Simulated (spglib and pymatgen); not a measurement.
## Cs$_{2}$NaIrF$_{6}$: a form to analyse

Space group Fm-3m (No. 225); a = b = c = 8.914 Å, α = β = γ = 90.00°

```json
[
 {"atom": "Cs", "site": "8c", "symmetry": "-43m", "x": "0.2500", "y": "0.2500", "z": "0.2500"},
 {"atom": "Na", "site": "4b", "symmetry": "m-3m", "x": "0.5000", "y": "0.5000", "z": "0.5000"},
 {"atom": "Ir", "site": "4a", "symmetry": "m-3m", "x": "0.0000", "y": "0.0000", "z": "0.0000"},
 {"atom": "F", "site": "24e", "symmetry": "4m.m", "x": "0.0000", "y": "0.0000", "z": "0.2306"}
]
```

### Question
With the formal charges Cs +1, Na +1, Ir +3, F -1, give the electrostatic site potentials and the Ewald energy per formula unit.

### Answer
Ewald energy -90.53 eV per Cs2NaIrF6 (-8735 kJ/mol). Potentials: Cs (8c) -8.67 V, Na (4b) -12.25 V, Ir (4a) -28.24 V, F (24e) 11.12 V (zero of potential: the cell average). This is the point-charge term alone, without repulsion, polarisation or covalency.

Structure: Materials Project mp-1112014, relaxed with DFT. (spglib and pymatgen; tolerance 0.01 Å.)
